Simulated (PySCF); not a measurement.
Gas-phase reaction: Au2 + 2 Cl = 2 AuCl

Energies from PySCF (xtb for GFN2), thermal terms from the rigid-rotor harmonic-oscillator model, ideal gas at 1 bar. † marks an energy on the PBE0/def2-TZVP geometry and frequencies; other levels use their own. MP2 and CCSD(T) freeze the core. Open shells (unrestricted): Cl (multiplicity 2); the rest are closed-shell singlets. GFN2 has no spin-polarisation term. Spin-orbit splitting is ignored; it lowers the true energy and changes the entropy of Cl. Au: scalar-relativistic def2 core potential, no spin-orbit coupling. MP2 isn't extrapolated to the basis-set limit. CCSD(T) isn't extrapolated to the basis-set limit. Warning, large T1 diagnostic: AuCl (CCSD(T)/def2-TZVPP†).

```tsv
level	ΔH°(298 K), kJ
CCSD(T)/def2-TZVPP†	-333
GFN2-xTB	(withheld)
MP2/def2-SVP†	-255
PBE/def2-TZVP†	(withheld)
ωB97X-V/def2-TZVP†	-376
```

### Question
Complete the blanks.

### Answer

- GFN2-xTB, ΔH°(298 K), kJ: -368
- PBE/def2-TZVP†, ΔH°(298 K), kJ: -362
